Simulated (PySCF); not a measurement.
Gas-phase reaction: GeCl4 + 4 CH2Cl + C4H8 (isobutene) ⇌ Ge(CH3)4 + 4 CHCl2

Method: PySCF energies (xtb for GFN2) plus ideal-gas RRHO corrections (1 bar). † marks an energy on the PBE0/def2-TZVP geometry and frequencies; other levels use their own. Open shells (unrestricted): CH2Cl (multiplicity 2), CHCl2 (multiplicity 2); the rest are closed-shell singlets. GFN2 has no spin-polarisation term. B3LYP is the form with VWN-RPA correlation. Ge: all electrons, no relativistic terms. CH2Cl, CHCl2: computed as isolated molecules; such fragments, hydroxides, amides, oligomers or adducts are transient or little studied in the gas. The harmonic model lacks anharmonicity and excited electronic states, which grow with temperature; levels with a mode under 35 cm⁻¹ are left out. Internal rotation in C4H8 (isobutene), Ge(CH3)4 is treated as a harmonic vibration of one conformer, which makes the entropy rough.

```csv
level,"ΔE electronic, kJ","ΔH°(298 K), kJ","ΔS°(298 K), J/K","ΔG°(800 K), kJ"
B3LYP/def2-TZVP†,309,313,-120,406
GFN2-xTB,380,384,-149,502
PBE/def2-SVP,270,275,-129,376
PBE0/def2-SVP†,295,298,-120,392
ωB97X-V/def2-TZVP†,283,286,-120,380
```
ΔH° is lowest at PBE/def2-SVP and highest at GFN2-xTB. No reference value is set beside these.
